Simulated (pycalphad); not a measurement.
Source of the numbers: pycalphad with the COST 507 light-alloy database (1999); pressure 1 atm. These are 1990s assessments: newer ones move some temperatures and phases. Kinetics are ignored, which matters at the lower temperatures.

**Al-13.6Cu (at.%): equilibrium cooling sequence**

| T (K) | phases above | phases below |
|---|---|---|
| 849.4 | liquid | fcc + liquid |
| 820.8 | fcc + liquid | ALCU_THETA + fcc |

Changes were sought between steps of 25 K, so a narrower field can be missed.

Database names, with the compositions (at.%) that they take in these runs: ALCU_THETA: Al 67 Cu 32.
